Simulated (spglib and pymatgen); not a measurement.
Total pair distribution g(r) of the ideal crystal, all pairs weighted alike, broadened by a Gaussian of σ = 0.08 Å:

(r (Å), g(r)): (2.3, 0.00); (2.4, 0.14); (2.5, 1.20); (2.6, 3.20); (2.7, 4.18); (2.8, 3.60); (2.9, 2.32); (3.0, 1.24); (3.1, 0.96); (3.2, 1.13); (3.3, 0.77); (3.4, 0.68); (3.5, 0.68); (3.6, 0.35); (3.7, 0.31); (3.8, 0.13); (3.9, 0.02); (4.0, 0.07); (4.1, 0.12); (4.2, 0.23); (4.3, 0.96); (4.4, 2.10); (4.5, 2.64); (4.6, 1.97); (4.7, 0.83); (4.8, 0.46); (4.9, 0.63); (5.0, 0.99); (5.1, 1.19); (5.2, 1.49); (5.3, 1.54); (5.4, 1.16); (5.5, 1.14); (5.6, 1.12); (5.7, 0.87); (5.8, 0.78); (5.9, 0.99); (6.0, 1.14)

Q: Pick the candidate that matches the pair distribution.
A) Yb(AlGa)2, I4/mmm (No. 139), a = b = 4.2551 Å, c = 10.9283 Å, α = β = γ = 90.00°
B) Yb(Al5Ru)2, Cmcm (No. 63), a = 9.1367 Å, b = 10.2983 Å, c = 9.1052 Å, α = β = γ = 90.00°
C) Yb2Ga10Ru3, P4/mbm (No. 127), a = b = 8.9410 Å, c = 6.3782 Å, α = β = γ = 90.00°
D) Yb(PRu)2, I4/mmm (No. 139), a = b = 4.0684 Å, c = 9.6108 Å, α = β = γ = 90.00°

A: B, Yb(Al5Ru)2, Cmcm (No. 63), a = 9.1367 Å, b = 10.2983 Å, c = 9.1052 Å, α = β = γ = 90.00°

Other candidates: Yb(PRu)2, DFT-relaxed, Materials Project mp-568095; Yb2Ga10Ru3, DFT-relaxed, Materials Project mp-644533; Yb(AlGa)2, DFT-relaxed, Materials Project mp-573498.

The structure is the DFT-relaxed one (GGA, GGA+U or r2SCAN) of Materials Project entry mp-1193161. Analysis: spglib and pymatgen, 0.01 Å.
